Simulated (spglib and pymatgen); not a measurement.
Film: Al3BC, P6₃/mmc (No. 194), a = b = 3.4812 Å, c = 11.4684 Å, α = β = 90.00°, γ = 120.00°.

Substrate: Ge, Fd-3m, origin choice 1 (No. 227), a = b = c = 5.6749 Å, α = β = γ = 90.00°; face (110).

### Question
How well do low-index faces of Al3BC match Ge (110)? Give a small common cell within about 3 % in length and 1 % in angle.

### Answer
One answer among several that fit: lattice matching after Zur and McGill, cells up to 250 Å², about 3 % in length and 1 % in angle, strain as put on the film; geometry alone, chemistry at the interface ignored.

| film face | film meshes | substrate meshes | area (Å²) | side 1 (Å) | side 2 (Å) | angle (°) | strain 1 (%) | strain 2 (%) |
|---|---|---|---|---|---|---|---|---|
| (001) | 20 | 9 | 204.9 | 12.04 | 17.02 | 90.0 | -0.2 | -2.2 |
| (100) | none | – | – | – | – | – | – | – |
| (110) | 2 | 6 | 136.6 | 11.35 | 12.04 | 90.0 | -1.0 | -0.2 |
| (101) | none | – | – | – | – | – | – | – |

Ge: Structure: Materials Project mp-32, relaxed with DFT.

Coordinates from mp-1228446 of the Materials Project (computed, not measured). Analysis: spglib and pymatgen, 0.01 Å.
